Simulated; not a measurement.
Process, species as SMILES: CC(C)(C)[SiH3] [tert-butylsilane] -> CC(C)(C)[SiH2] + H atom (the H-Si bond at the site shown breaks; other sites are not compared here)
Geometries: B3LYP-D3(BJ)/def2-TZVP minima from the program, one conformer each, not searched for the lowest. Frequencies are from the program.

Wanted: bond dissociation energy (0 K, with B3LYP-D3(BJ) harmonic zero-point energies), in kJ/mol. Cores are frozen in the correlated levels unless marked. UHF or UKS for open shells. No spin-orbit coupling. No relativistic terms. Basis-set limits of correlation are two-point, X^-3; Hartree-Fock from the larger set. [CCSD(T)-MP2]/basis is that difference in the basis named.

RI-MP2/CBS(cc-pV(T+d)Z,cc-pV(Q+d)Z)+[CCSD(T)-MP2]/cc-pV(T+d)Z gives 384.3 kJ/mol.

Q: Another calculation gave 349.0 kJ/mol. Which level was it?
A) CAM-B3LYP/def2-TZVPD
B) SVWN5/def2-TZVPD
C) r2SCAN/def2-TZVPD
D) revPBE/def2-TZVPD

A: D, revPBE/def2-TZVPD. The others give 361.4 (r2SCAN), 377.8 (CAM-B3LYP), 394.9 (SVWN5) kJ/mol.
